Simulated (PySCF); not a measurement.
Gas-phase reaction: 2 CF₃ ⇌ C₂F₅ + F

Computed with PySCF and rigid-rotor harmonic-oscillator thermochemistry at 1 bar. † marks an energy on the PBE0/def2-TZVP geometry and frequencies; other levels use their own. MP2 freezes the core. Open shells (unrestricted): CF₃ (multiplicity 2), C₂F₅ (multiplicity 2), F (multiplicity 2, electronic degeneracy 6). Spin-orbit splitting is ignored; it lowers the true energy and changes the entropy of F. C₂F₅: computed as isolated molecules; such fragments, hydroxides, amides, oligomers or adducts are transient or little studied in the gas. MP2 isn't extrapolated to the basis-set limit; its ΔH°(298 K) is 126.5 kJ in def2-SVP and 134.9 kJ in def2-TZVPP. The harmonic model lacks anharmonicity and excited electronic states, which grow with temperature; levels with a mode under 35 cm⁻¹ are left out. Internal rotation in C₂F₅ is treated as a harmonic vibration of one conformer, which makes the entropy rough.

| level | ΔE electronic, kJ | ΔH°(298 K), kJ | ΔS°(298 K), J/K | ΔG°(800 K), kJ |
|---|---|---|---|---|
| BLYP/def2-TZVP† | 152 | 154 | -28 | 172 |
| MP2/def2-TZVPP† | 133 | 135 | -28 | 153 |
| PBE/def2-TZVP† | 152 | 155 | -28 | 173 |
| PBE0/def2-QZVP† | 128 | 130 | -28 | 148 |
| PBE0/def2-SVP† | 125 | 127 | -28 | 145 |
| PBE0/def2-TZVP | 126 | 129 | -28 | 147 |
| r2SCAN/def2-TZVP† | 137 | 139 | -28 | 157 |
| LDA/def2-TZVP† | 181 | 183 | -28 | 201 |
| ωB97X-V/def2-TZVP† | 116 | 118 | -28 | 137 |
ΔH° is lowest at ωB97X-V/def2-TZVP† and highest at LDA/def2-TZVP†. No reference value is set beside these.
